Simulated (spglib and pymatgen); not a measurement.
```yaml
crystal:
  lattice:
    - [9.11048, 0.00000, 0.00000]
    - [0.00000, 4.40232, 0.00000]
    - [0.00000, 0.00000, 11.05981]
  atoms:
    - { symbol: Sn, position: [0.11053, 0.25000, 0.15726] }
    - { symbol: Sn, position: [0.88947, 0.75000, 0.84274] }
    - { symbol: Sn, position: [0.38947, 0.75000, 0.65726] }
    - { symbol: Sn, position: [0.61053, 0.25000, 0.34274] }
    - { symbol: I, position: [0.01529, 0.25000, 0.67965] }
    - { symbol: I, position: [0.98471, 0.75000, 0.32035] }
    - { symbol: I, position: [0.48471, 0.75000, 0.17965] }
    - { symbol: I, position: [0.51529, 0.25000, 0.82035] }
    - { symbol: Br, position: [0.34120, 0.25000, 0.45288] }
    - { symbol: Br, position: [0.65880, 0.75000, 0.54712] }
    - { symbol: Br, position: [0.15880, 0.75000, 0.95288] }
    - { symbol: Br, position: [0.84120, 0.25000, 0.04712] }
```

**Question.** Give the reciprocal lattice vectors (with 2π) and the volume of the Brillouin zone.

**Answer.** rows in 1/Å:
```
0.6897  0.0000  0.0000
0.0000  1.4272  0.0000
0.0000  0.0000  0.5681
```

Zone volume 0.5592 Å⁻³.

**Question.** Reduce the Γ-centred 4×6×2 Monkhorst–Pack mesh by symmetry and time reversal: how many points are left?

**Answer.** 24 of 48.

Coordinates from mp-1208879 of the Materials Project (computed, not measured). By spglib and pymatgen, symprec 0.01 Å.
